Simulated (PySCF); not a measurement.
Gas-phase reaction: VOF3 + 3 Cl2 ⇌ VOCl3 + 3 ClF

Energies from PySCF, thermal terms from the rigid-rotor harmonic-oscillator model, ideal gas at 1 bar. † marks an energy on the PBE0/def2-TZVP geometry and frequencies; other levels use their own. 6-31G* has spherical d functions here. All species are closed-shell singlets. B3LYP is the form with VWN-RPA correlation.

B3LYP/def2-TZVP† gives ΔH°(298 K) = 392 kJ.

What do r2SCAN/def2-TZVP†, HF/6-31G*, M06-2X/def2-TZVP† give?

r2SCAN/def2-TZVP†: 392 kJ; HF/6-31G*: 451 kJ; M06-2X/def2-TZVP†: 386 kJ. For scale, ΔH°(298 K) is 392 kJ at this level, 391 kJ at ωB97M-V/def2-TZVP†, and runs from 322 to 451 kJ over the 20 levels computed.
